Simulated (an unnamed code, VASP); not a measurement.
# Cross-check of InBi between VASP and the unnamed code

Aim: how closely do two programs agree when they are given the same cell, functional and k mesh? The cell comes out of the VASP series on this material, whose earlier steps may have relaxed, scaled or displaced it; both programs get it as it stands.

Main program and level: unnamed code; plane waves, with VASP 6.6.1 beside it; relaxation of cell and atoms at PBEsol.

### 1. The starting structure

The structure is tetragonal, space group P4/nmm (No. 129). The conventional cell has a = 4.904 Å, b = 4.904 Å, c = 4.847 Å, α = 90.00°, β = 90.00°, γ = 90.00°. Nearest to In lie 4 Bi at 3.11 Å and 4 In at 3.47 Å. Bi has 4 In at 3.11 Å nearest. Farther neighbours are not listed.

Coordinates:

```
In Bi
1.0
     4.90419    0.00000    0.00000
     0.00000    4.90419    0.00000
     0.00000    0.00000    4.84745
In Bi
2 2
Direct
  0.00000 0.00000 0.00000
  0.50000 0.50000 0.00000
  0.00000 0.50000 0.39467
  0.50000 0.00000 0.60533
```

### 2. VASP: relaxation of cell and atoms, PBEsol

The relaxed volume is the usual yardstick between codes: its relative difference is about their pressure difference at one cell divided by the bulk modulus.

Lines of VASP's logs that name or quote its potential files are left out.

File INCAR:

```
SYSTEM = InBi
PREC = Accurate
ENCUT = 400
EDIFF = 1E-06
NELM = 100
ISMEAR = 1
SIGMA = 0.2
LREAL = .FALSE.
ALGO = Normal
GGA = PS
NBANDS = 34
LORBIT = 11
LWAVE = .FALSE.
LCHARG = .FALSE.
KPAR = 4
IBRION = 2
NSW = 60
ISIF = 3
EDIFFG = -0.01
```

File POSCAR:

```
InBi
1.0
    4.9041938348      0.0000000000      0.0000000000
    0.0000000000      4.9041938348      0.0000000000
    0.0000000000      0.0000000000      4.8474518399
In Bi
2 2
Direct
    0.0000000000      0.0000000000      0.0000000000
    0.5000000000      0.5000000000      0.0000000000
    0.0000000000      0.5000000000      0.3946734829
    0.5000000000      0.0000000000      0.6053265171
```

File KPOINTS:

```
Automatic mesh
0
Gamma
6 6 6
0 0 0
```

The projector-augmented-wave data sets are In_d and Bi_d (PBE family, release 64).

Run with:

```
> mpirun -np 4 vasp_std
```

Numbers of over 12 decimals in the logs are rounded to 6 here.

The log of the run:

```text
[banner, memory and clock lines left out]
running    4 mpi-ranks, on    1 nodes
 distrk:  each k-point on    1 cores,    4 groups
 distr:  one band on    1 cores,    1 groups

 POSCAR found type information on POSCAR InBi
 POSCAR found :  2 types and       4 ions
|                                                                             |
|               ----> ADVICE to this user running VASP <----                  |
|                                                                             |
|     You enforced a specific xc type in the INCAR file but a different       |
|     [... a line on the potential file left out ...]
|     I HOPE YOU KNOW WHAT YOU ARE DOING!                                     |
|                                                                             |

 LDA part: xc-table for (Slater+PW92), standard interpolation
 POSCAR, INCAR and KPOINTS ok, starting setup
 FFT: planning ... GRIDC
 FFT: planning ... GRID_SOFT
 FFT: planning ... GRID
 WAVECAR not read
 entering main loop
       N       E                     dE             d eps       ncg     rms          rms(c)
DAV:   1     0.561758944461E+03    0.56176E+03   -0.24739E+04  2720   0.183E+03
DAV:   2     0.456050792659E+02   -0.51615E+03   -0.51068E+03  2736   0.489E+02
DAV:   3    -0.121909069471E+02   -0.57796E+02   -0.57157E+02  3208   0.195E+02
DAV:   4    -0.146474184369E+02   -0.24565E+01   -0.24514E+01  3286   0.442E+01
DAV:   5    -0.147742324436E+02   -0.12681E+00   -0.12680E+00  4434   0.827E+00    0.340E+00
DAV:   6    -0.146869400435E+02    0.87292E-01   -0.17343E-01  3204   0.532E+00    0.174E+00
DAV:   7    -0.146677626051E+02    0.19177E-01   -0.72987E-02  3544   0.281E+00    0.377E-01
DAV:   8    -0.146669719079E+02    0.79070E-03   -0.79202E-03  3724   0.928E-01    0.123E-01
DAV:   9    -0.146669510468E+02    0.20861E-04   -0.44411E-04  4184   0.172E-01    0.364E-02
DAV:  10    -0.146669472360E+02    0.38108E-05   -0.31801E-05  3508   0.539E-02    0.989E-03
DAV:  11    -0.146669463733E+02    0.86270E-06   -0.27075E-06  2296   0.117E-02
   1 F= -.14666946E+02 E0= -.14668297E+02  d E =-.146669E+02
 curvature:   0.00 expect dE= 0.000E+00 dE for cont linesearch  0.000E+00
 trial: gam= 0.00000 g(F)=  0.552E-05 g(S)=  0.399E-05 ort = 0.000E+00 (trialstep = 0.100E+01)
 search vector abs. value=  0.951E-05
 reached required accuracy - stopping structural energy minimisation
```

OUTCAR, selected parts (step 2):

```text
ion  position               nearest neighbor table
   1  0.000  0.000  0.000-   3 3.11   3 3.11   4 3.11   4 3.11   2 3.47   2 3.47   2 3.47   2 3.47
                             4 3.82   4 3.82   3 3.82   3 3.82
   2  0.500  0.500  0.000-   3 3.11   3 3.11   4 3.11   4 3.11   1 3.47   1 3.47   1 3.47   1 3.47
                             4 3.82   4 3.82   3 3.82   3 3.82
   3  0.000  0.500  0.395-   1 3.11   2 3.11   1 3.11   2 3.11   4 3.62   4 3.62   4 3.62   4 3.62
                             2 3.82   1 3.82   2 3.82   1 3.82
   4  0.500  0.000  0.605-   1 3.11   2 3.11   2 3.11   1 3.11   3 3.62   3 3.62   3 3.62   3 3.62
                             1 3.82   2 3.82   1 3.82   2 3.82

  LATTYP: Found a simple tetragonal cell.
 ALAT       =     4.9041938348
 C/A-ratio  =     0.9884299037

 Subroutine GETGRP returns: Found 16 space group operations
 (whereof  8 operations were pure point group operations)

The static configuration has the point symmetry D_2d.
 The point group associated with its full space group is D_4h.

 Found     40 irreducible k-points:

   k-points           NKPTS =     40   k-points in BZ     NKDIM =     40   number of bands    NBANDS=     34

   dimension x,y,z NGX =    32 NGY =   32 NGZ =   32
   dimension x,y,z NGXF=    64 NGYF=   64 NGZF=   64

   ENCUT  =  400.0 eV  29.40 Ry    5.42 a.u.   8.00  8.00  7.90*2*pi/ulx,y,z

   NELECT =      56.0000    total number of electrons

 k-points in reciprocal lattice and weights: Automatic mesh
   0.00000000  0.00000000  0.00000000       0.005
   0.16666667  0.00000000  0.00000000       0.019
   0.33333333  0.00000000  0.00000000       0.019
   0.50000000  0.00000000  0.00000000       0.009
   0.16666667  0.16666667  0.00000000       0.019
   0.33333333  0.16666667  0.00000000       0.037
   0.50000000  0.16666667  0.00000000       0.019
   0.33333333  0.33333333  0.00000000       0.019
   0.50000000  0.33333333  0.00000000       0.019
[...]
0.50000000  0.33333333  0.50000000       0.019
   0.50000000  0.50000000  0.50000000       0.005

 average (electrostatic) potential at core
       1 -93.7850       2 -93.7850       3-103.2740       4-103.2740

 E-fermi :   7.1278

 k-point     1 :       0.0000    0.0000    0.0000
  band No.  band energies     occupation
    ...
     23       2.5656      2.00000
     24       3.7654      2.00000
     25       3.7654      2.00000
     26       4.5100      2.00000
     27       4.9733      2.00000
     28       7.9496     -0.00000
     29       8.3540     -0.00000
     30       8.3540     -0.00000
     31      10.3301     -0.00000
     32      10.3301     -0.00000
    ...

 k-point     2 :       0.1667    0.0000    0.0000
  band No.  band energies     occupation
    ...
     24       2.8857      2.00000
     25       3.9684      2.00000
     26       4.9732      2.00000
     27       6.0803      2.00000
     28       6.7716      2.03035
     29       7.7946     -0.00003
     30       9.2351     -0.00000
     31       9.2925     -0.00000
     32      10.3054     -0.00000
     33      10.5124     -0.00000
    ...

 k-point     3 :       0.3333    0.0000    0.0000
  band No.  band energies     occupation
    ...
     24       2.6313      2.00000
     25       4.5599      2.00000
     26       5.1169      2.00000
     27       5.7080      2.00000
     28       6.6440      2.00330
     29       8.1945     -0.00000
     30       8.4733     -0.00000
     31       9.1324     -0.00000
     32      10.1451     -0.00000
     33      11.0391     -0.00000
    ...

  Total       -0.0075381     -0.0075381     -0.0147275      0.0000000      0.0000000      0.0000000
  in kB       -0.1035917     -0.1035917     -0.2023912      0.0000000      0.0000000      0.0000000
  external PRESSURE =      -0.1365249 kB  Pullay stress =       0.0000000 kB

  energy-cutoff  :      400.00
  volume of cell :      116.59
      direct lattice vectors                 reciprocal lattice vectors
     4.904193835  0.000000000  0.000000000     0.203907112  0.000000000  0.000000000
     0.000000000  4.904193835  0.000000000     0.000000000  0.203907112  0.000000000
     0.000000000  0.000000000  4.847451840     0.000000000  0.000000000  0.206293953

 POSITION                                       TOTAL-FORCE (eV/Angst)
 -----------------------------------------------------------------------------------
      0.00000      0.00000      0.00000         0.000000      0.000000      0.000000
      2.45210      2.45210      0.00000        -0.000000     -0.000000      0.000000
      0.00000      2.45210      1.91316         0.000000      0.000000      0.007564
      2.45210      0.00000      2.93429         0.000000      0.000000     -0.007564
 -----------------------------------------------------------------------------------
    total drift:                                0.000000     -0.000000      0.000000

  FREE ENERGIE OF THE ION-ELECTRON SYSTEM (eV)
  ---------------------------------------------------
  free  energy   TOTEN  =       -14.6669463733 eV

  energy  without entropy=      -14.6709983172  energy(sigma->0) =      -14.66829702

 reached required accuracy - stopping structural energy minimisation

 total charge
# of ion       s       p       d       tot
------------------------------------------
    1        0.973   0.517   9.857  11.347
    2        0.973   0.517   9.857  11.347
    3        1.531   1.352   9.914  12.797
    4        1.531   1.352   9.914  12.797
--------------------------------------------------
tot          5.007   3.738  39.542  48.286

[... 3 further parts left out ...]
```

CONTCAR:

```
InBi
   1.00000000000000
     4.9041938348000000    0.0000000000000000    0.0000000000000000
     0.0000000000000000    4.9041938348000000    0.0000000000000000
     0.0000000000000000    0.0000000000000000    4.8474518398999997
  In              Bi
     2     2
Direct
     0.0000000000000000    0.0000000000000000    0.0000000000000000
     0.5000000000000000    0.5000000000000000    0.0000000000000000
     0.0000000000000000    0.5000000000000000    0.3946734828999965
     0.5000000000000000    0.0000000000000000    0.6053265170999964
```

### 3. The unnamed code: relaxation of cell and atoms, PBEsol

The unnamed code runs on its default PAW (the set named soft_2) files.

The same cell, functional, mesh and smearing now go to the unnamed code, which takes its cutoff from its data sets.

File input.yaml:

```yaml
crystal:
  lattice:
    - [4.9041938348, 0.0, 0.0]
    - [0.0, 4.9041938348, 0.0]
    - [0.0, 0.0, 4.8474518399]
  atoms:
    - { symbol: In, position: [0.0, 0.0, 0.0] }
    - { symbol: In, position: [0.5, 0.5, 0.0] }
    - { symbol: Bi, position: [0.0, 0.5, 0.3946734829] }
    - { symbol: Bi, position: [0.5, 0.0, 0.6053265171] }
hamiltonian:
  xc: pbesol
  pseudopotentials: { kind: paw }
kpoints:
  mp_grid: { grid: [6, 6, 6] }
scf:
  occupations: { method: methfessel_paxton, width: 0.2 }
relax:
  f_tol: 0.01
  max_steps: 60
  cell: { stress_tol: 0.05 }
output:
  forces: true
  stress: true
```

Run with:

```
> dft run input.yaml --threads 4 --pin off --max-ram 9216MiB --backend cpu --events-out ev --progress --plain --runs-dir out
```

The log of the run:

```text
Engine: dft, aarch64-unknown-linux-gnu
Pseudopotentials: kind: paw
Pseudopotential: In, paw, valence charge 13, recommended cutoff 420 eV (normal), In.paw
Pseudopotential: Bi, paw, valence charge 15, recommended cutoff 420 eV (normal), Bi.paw
Functional definition: PBEsol
  exchange = pbesol_x
  correlation = pbesol_c
Crystal: 4 atoms, lattice volume = 116.587 Å³
Basis set: ecut = 420 eV, 2293 PW (Γ), exchange–correlation on 72×72×72 points (8 copies of the dense FFT grid, shifted against one another)
Bands: 34, of which v1, the nominal top of the filled ones, is band 28 counted from 1 (27 counted from 0)
Symmetry: 16 space group operations
Space group: P4/nmm (ITA 129), of the structure as read, at distance tolerance 4.9e-5 Å
k-points: 40 of 216
Non-local potential: In, projectors of the file, l = 0: 2, l = 1: 2, l = 2: 2, l = 3: 2
Non-local potential: Bi, projectors of the file, l = 0: 2, l = 1: 2, l = 2: 2, l = 3: 2
PAW form: soft (Blöchl's): semilocal exchange-correlation on the pseudo side does not see the compensation charge
PAW frozen core: In, regenerated for the run's functional, and the local potential with it (the file was generated under x = pbe(κ = 0.804, μ = 0.219515), c = pbe(β = 0.066725))
PAW frozen core: Bi, regenerated for the run's functional, and the local potential with it (the file was generated under x = pbe(κ = 0.804, μ = 0.219515), c = pbe(β = 0.066725))
PAW one-centre angular grid: In, 590 points (default); XC on 64 Gauss nodes
PAW one-centre angular grid: Bi, 590 points (default); XC on 64 Gauss nodes
Initial density: superposition of atomic densities (neutral atoms: chi_scale 0, normalization atom), corrected by the library's trained network
Initial wavefunctions: pseudopotential atomic-orbital guess
Functional: x = pbesol(κ = 0.804, μ = 0.123457), c = pbesol(β = 0.046)
SCF iter   1: F=—  HF=-35534.915930 eV  |F-HF|=—  |Δ(HF+E_count)|=         —  Δρ=2.48e-3  dr2=8.19e-3  ethr=1.77e-3  ⟨swp⟩=6.7  Hψ=6088  notcnv=0
preconditioner: auto → Kerker (q_TF=auto, 2.414 Å⁻¹)  [metal: Δε(μ)=0.047 eV  Ē_g=17.407 eV  σ=0.200 eV  W_gap=0.20  n_scr=26 (ndim 8)  ℏωp=25.7 eV  f_vac=0.000  D(μ)=0.75/eV (n_scr^D=0)]
SCF iter   2: F=—  HF=-35534.912703 eV  |F-HF|=—  |Δ(HF+E_count)|=   3.23e-3  S|Δr|=    0.00e0  Δρ=1.10e-3  dr2=1.96e-3  ethr=1.46e-5  ⟨swp⟩=2.1  Hψ=2233  notcnv=0
SCF iter   3: F=—  HF=-35534.912197 eV  |F-HF|=—  |Δ(HF+E_count)|=   5.06e-4  S|Δr|=    0.00e0  Δρ=2.97e-4  dr2=2.01e-4  ethr=3.50e-6  ⟨swp⟩=2.1  Hψ=2067  notcnv=0
SCF iter   4: F=—  HF=-35534.912151 eV  |F-HF|=—  |Δ(HF+E_count)|=   4.56e-5  S|Δr|=    0.00e0  Δρ=7.76e-5  dr2=1.21e-5  ethr=3.58e-7  ⟨swp⟩=2.0  Hψ=1564  notcnv=0
SCF iter   5: F=—  HF=-35534.912141 eV  |F-HF|=—  |Δ(HF+E_count)|=   1.05e-5  S|Δr|=    0.00e0  Δρ=2.58e-5  dr2=1.11e-6  ethr=2.16e-8  ⟨swp⟩=3.0  Hψ=2449  notcnv=0
SCF iter   6: F=—  HF=-35534.912141 eV  |F-HF|=—  |Δ(HF+E_count)|=   1.12e-7  S|Δr|=    0.00e0  Δρ=5.95e-6  dr2=1.12e-7  ethr=1.98e-9  ⟨swp⟩=2.0  Hψ=1528  notcnv=0
SCF iter   7: F=-35534.912141 eV  HF=-35534.912141 eV  |F-HF|=3.19e-9  |Δ(HF+E_count)|=   1.80e-8  S|Δr|=    0.00e0  Δρ=1.87e-6  dr2=7.26e-9  ethr=1.79e-10  ⟨swp⟩=4.2  Hψ=4265  notcnv=0
SCF 1 converged in 7 iterations: F = -35534.912141 eV  dr2 = 7.26e-9
  greatest PAW one-centre occupation: 0.987 electrons in one spin orbital (limit 2), on the Bi atom at site 3 (counted from 0), in its partial waves of l = 2
relax step   1: F+E_penalty+E_count = -35534.91214073 eV  Δ(F+E_penalty+E_count) = +0.000e0 eV  max|allowed force component| = 3.932e-3 eV/Å  Δτ_max = 0.0000 Å  P = +0.067 GPa  Ω = 116.587 Å³  (7 SCF iters, dr2 threshold 1.00e-7 eV, accepted)
[...]
relax step   2: F+E_penalty+E_count = -35534.91213056 eV  Δ(F+E_penalty+E_count) = +1.017e-5 eV  max|allowed force component| = 1.903e-3 eV/Å  Δτ_max = 0.0005 Å  P = -0.027 GPa  Ω = 116.793 Å³  energy of the carried Pulay correction = -4.073e-5 eV  (4 SCF iters, dr2 threshold 1.45e-8 eV, accepted)
[...]
relax step   3: F+E_penalty+E_count = -35534.91217285 eV  Δ(F+E_penalty+E_count) = -4.229e-5 eV  max|allowed force component| = 1.903e-3 eV/Å  Δτ_max = 0.0000 Å  P = -0.027 GPa  Ω = 116.793 Å³  stress off target by 3.58e-2 GPa  SCF on the basis re-selected at this cell (its energy is not comparable with the rows above)  (5 SCF iters)
basis re-selected at this cell: Δ(F+E_penalty+E_count) = -4.229e-5 eV, ΔP = -0.000 GPa vs the last step (what re-selecting the basis moved, of the pressure what is left beyond the Pulay correction that the steps carried, after the strain that the cell walked since its last selection, with what the two solves' SCF thresholds leave and, on support functions, any second-order correction that the steps lacked; it is no m [...]
SCF converged after 5 iterations
Stability not checked: this state was not tested for a lower state beside it, because cold or Methfessel-Paxton smearing, or corrected tetrahedra, fill the levels in a way that the test cannot read (fill_not_monotonic; see scf.lower_state_search)
Free energy (F): -35534.912173 eV
Harris-Foulkes:  -35534.912173 eV  (|F-HF|=1.46e-11)
Internal energy: -35534.916168 eV  (E = F + TS)
E sigma→0 (E₀):  -35534.913172 eV
Entropy (-TS):   0.003995 eV (0.999 meV/atom)
Fermi energy:    10.370553 eV
--- Per-component energies (eV) ---
  E_band       = -233.471705
  E_kinetic    = 1089.896110
  E_local      = -5107.598283  (includes V_loc(G=0)·N_el)
  E_nonlocal   = 1858.050924
  E_hartree    = 1794.288035
  E_xc         = -728.863316
  E_vxc        = -489.513351  (∫ρ·V_xc dr)
  E_paw        = -29182.644904  (= ΣΔE_a)
  E_vpaw       = -1172.882295  (= ΣTr[D̂ρ^β])
  E_aug_tail   = -0.000876  (compensation charges beyond the density's cutoff)
  E_ewald      = -5258.695168
  E_core_change = 0.651309  (= ΣΔE_core)
  E_smearing   = 0.003995  (= −TS)
  E_closure    = 0.000000  (closes the sum)
  Σ components = -35534.912173   (vs F -35534.912173, Δ=0.00e0)
--- Forces (eV/Å), atoms counted from 1 ---
  atom   1  In     0.00000000     0.00000000    -0.00000000
  atom   2  In     0.00000000     0.00000000    -0.00000000
  atom   3  Bi     0.00000000     0.00000000    -0.00190313
  atom   4  Bi     0.00000000     0.00000000     0.00190313
  max |Σ_I F_I| component: 1.52e-18 eV/Å
--- Stress (GPa, compression-positive) ---
       -0.023335       0.000000       0.000000
        0.000000      -0.023335       0.000000
        0.000000       0.000000      -0.035797
  P = ⅓ Tr σ = -0.0275 GPa (-0.275 kbar)
--- Relaxed structure (2 steps of the walk, 2 accepted, 1 SCFs on fresh bases) ---
  F+E_penalty+E_count = -35534.91217285 eV   max|allowed force component| = 1.903e-3 eV/Å   (the final SCF, on the basis selected at the relaxed cell)
  cell:  # Å, volume = 116.7931 Å³
    - [4.907777, 0, 0.0]
    - [0, 4.907777, 0.0]
    - [0.0, 0.0, 4.848949]
  atoms:
    - { symbol: In, position: [0, 0, 0] }
    - { symbol: In, position: [0.5, 0.5, 0] }
    - { symbol: Bi, position: [0, 0.5, 0.394770] }
    - { symbol: Bi, position: [0.5, 0, 0.605230] }
```

Run time: 6.7 s. Hardware: 4 threads of Arm Neoverse V1, shared host; peak memory 0.52 GiB; 25 s of CPU time.

### 4. Comparison

Known differences besides the PAW data sets themselves: both relaxations stop at a tolerance, which leaves soft axes loose, and VASP keeps its plane-wave basis; the cutoff is 420 eV in the unnamed code and 400 eV in VASP; the unnamed code makes its cores anew for this functional, VASP keeps those of its PBE data sets; VASP leaves aspherical gradient terms in its spheres out (LASPH is not set), the unnamed code keeps them; the unnamed code adds a Pulay correction to the stress that steers its cell, VASP none. Total energies have different zeros and are not compared.

The two programs side by side:

| quantity | unnamed code | VASP | difference |
| --- | --- | --- | --- |
| volume (Å³) | 116.79 | 116.59 | +0.18 % |
| edge a after relaxation, in the typed setting (Å) | 4.908 | 4.904 | +0.07 % |
| edge c after relaxation, in the typed setting (Å) | 4.849 | 4.848 | +0.03 % |

The walks stopped with -0.03 GPa left in the unnamed code and -0.01 GPa in VASP; each walk ends within a tolerance, so the volume difference is uncertain by about these residues over the bulk modulus, most in soft cells.

### 5. Results

| Quantity | Value |
| --- | --- |
| difference in volume (relaxation of cell and atoms, PBEsol) | 0.18 % |

The difference in volume is 0.18 % (relaxation of cell and atoms, PBEsol), within the 1.2 % picked in this series as the mark of a large difference, as far as the stopping tolerances let one tell. Differences of this kind measure data sets and numerical settings, not the functional's error against experiment.

[Lines on the potential files, build, host, timing and source positions are cut from VASP's logs without a mark.]

[Logs are printed without paths, hosts, clocks, repeated set-up lines and the standing remarks that a program may print on its own settings, such as how far it seeks lower states.]

[Hosts, paths, dates, database ids (printed as entryN), source tags and the programs' standing remarks are cut or masked in the printed files.]
